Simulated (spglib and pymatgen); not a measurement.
## Yb2(ZnGe)3: one structure

Given:

```
CELL_PARAMETERS angstrom
      7.94364    -2.15516     0.00000
      7.94364     2.15516     0.00000
     -6.94021     0.00000     9.32014
ATOMIC_POSITIONS crystal
  Yb 0.56760 0.56760 0.90990
  Yb 0.43240 0.43240 0.09010
  Yb 0.26110 0.26110 0.66650
  Yb 0.73890 0.73890 0.33350
  Zn 0.76790 0.76790 0.89840
  Zn 0.23210 0.23210 0.10160
  Zn 0.06190 0.06190 0.32470
  Zn 0.93810 0.93810 0.67530
  Zn 0.41980 0.41980 0.35780
  Zn 0.58020 0.58020 0.64220
  Ge 0.91630 0.91630 0.87730
  Ge 0.08370 0.08370 0.12270
  Ge 0.84570 0.84570 0.17670
  Ge 0.15430 0.15430 0.82330
  Ge 0.61730 0.61730 0.45890
  Ge 0.38270 0.38270 0.54110
```

Task: Find the space group, the conventional cell and the occupied Wyckoff positions.

Result: Monoclinic, point group 2/m, Pearson symbol mS32; the primitive cell holds 16 atoms. Sites, in one of the equivalent choices of origin:

Space group C2/m (No. 12); a = 15.8873 Å, b = 4.3103 Å, c = 11.6203 Å, α = 90.00°, β = 126.67°, γ = 90.00°

| atom | site | symmetry | x | y | z |
|---|---|---|---|---|---|
| Yb | 4i | m | 0.4324 | 0.0000 | 0.0901 |
| Yb | 4i | m | 0.2611 | 0.0000 | 0.6665 |
| Zn | 4i | m | 0.2321 | 0.0000 | 0.1016 |
| Zn | 4i | m | 0.0619 | 0.0000 | 0.3247 |
| Zn | 4i | m | 0.4198 | 0.0000 | 0.3578 |
| Ge | 4i | m | 0.0837 | 0.0000 | 0.1227 |
| Ge | 4i | m | 0.1543 | 0.0000 | 0.8233 |
| Ge | 4i | m | 0.3827 | 0.0000 | 0.5411 |

Structure: Materials Project mp-569434, relaxed with DFT. (spglib and pymatgen; tolerance 0.01 Å.)
